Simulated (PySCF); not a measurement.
Gas-phase reaction: 2 GaOH ⇌ 2 GaH + O2

Computed with PySCF and rigid-rotor harmonic-oscillator thermochemistry at 1 bar. † marks an energy on the PBE0/def2-TZVP geometry and frequencies. MP2 freezes the core. Open shells (unrestricted): O2 (multiplicity 3); the rest are closed-shell singlets. Ga: all electrons, no relativistic terms. GaOH, GaH: computed as isolated molecules; such fragments, hydroxides, amides, oligomers or adducts are transient or little studied in the gas. MP2 isn't extrapolated to the basis-set limit.

MP2/def2-SVP† gives ΔH°(298 K) = 697 kJ.

Problem. What do ωB97M-V/def2-TZVP†, M06-2X/def2-TZVP†, r2SCAN/def2-TZVP† give?

Solution. ωB97M-V/def2-TZVP†: 703 kJ; M06-2X/def2-TZVP†: 726 kJ; r2SCAN/def2-TZVP†: 690 kJ. For scale, ΔH°(298 K) is 697 kJ at this level, 703 kJ at ωB97M-V/def2-TZVP†, and runs from 559 to 1085 kJ over the 19 levels computed.
